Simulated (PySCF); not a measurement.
Gas-phase reaction: 2 Cd + 3 C2H4 = 2 Cd(CH3)2 + 2 C

Computed with PySCF and rigid-rotor harmonic-oscillator thermochemistry at 1 bar. † marks an energy on the PBE0/def2-TZVP geometry and frequencies; other levels use their own. MP2 freezes the core. Open shells (unrestricted): C (multiplicity 3); the rest are closed-shell singlets. Spin-orbit splitting is ignored; it lowers the true energy and changes the entropy of C. Cd: scalar-relativistic def2 core potential, no spin-orbit coupling. MP2 isn't extrapolated to the basis-set limit.

```json
[
 {"level": "BLYP/def2-TZVP†", "ΔH°(298 K), kJ": "1356"},
 {"level": "HF/def2-TZVP†", "ΔH°(298 K), kJ": "(withheld)"},
 {"level": "M06-2X/def2-TZVP†", "ΔH°(298 K), kJ": "(withheld)"},
 {"level": "MP2/def2-SVP†", "ΔH°(298 K), kJ": "1236"},
 {"level": "PBE/def2-SVP", "ΔH°(298 K), kJ": "(withheld)"},
 {"level": "LDA/def2-TZVP†", "ΔH°(298 K), kJ": "1385"}
]
```

### Question
What belongs in the gaps?

### Answer

- HF/def2-TZVP†, ΔH°(298 K), kJ: 1023
- M06-2X/def2-TZVP†, ΔH°(298 K), kJ: 1300
- PBE/def2-SVP, ΔH°(298 K), kJ: 1353
